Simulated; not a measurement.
The gradient vanishes at this geometry of [Ge(Me)4]+.

```xyz
17

C     -0.2375    -1.0765    -1.6796
Ge     0.0394     0.1794     0.2795
C     -0.0931     1.9400    -0.4955
C     -1.4792    -0.4939     1.2586
C      1.7897    -0.4601     0.7754
H     -1.2203    -0.7087    -1.9553
H     -0.1669    -2.0639    -1.2357
H      0.6217    -0.6972    -2.2229
H      0.0268     2.6536     0.3287
H     -1.0689     2.1064    -0.9509
H      0.7004     2.1210    -1.2201
H     -2.4168    -0.2675     0.7516
H     -1.3958    -1.5645     1.4433
H     -1.4800     0.0218     2.2266
H      1.7864    -1.5328     0.9668
H      2.5369    -0.2106     0.0225
H      2.0571     0.0532     1.7070
```
Charge +1, spin multiplicity 2.

**Question.** Minimum or saddle, according to r2SCAN/def2-TZVP, unrestricted as run?

**Answer.** Minimum. Modes (cm⁻¹): 75, 117, 117, 119, 120, 129, 171, 175, 175, 264, 439, 440 (the lowest ones). No other multiplicity that converged ends lower. At this point <S²> = 0.76.
